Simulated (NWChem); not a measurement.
```tsv
	SMILES	formula	geometry optimised at
A	N[Si]N	SiN2H4, singlet	PBE-D3(BJ)/def2-SVP
B	c1ccc(F)s1	C4H3FS	B3LYP/6-31G* (spherical d)
C	[F][Ga]([F])[SeH]	GaHSeF2	PBE-D3(BJ)/def2-SVP
D	Nc1ccccc1	C6H7N	PBE0/def2-SVP
```

Rank by dipole moment, lowest first, as NWChem gives it at MN15-L/6-31G*. Flexible species stand in one conformer each, which need not be the lowest.

B (1.51 D), D (1.84 D), C (2.20 D), A (2.59 D)
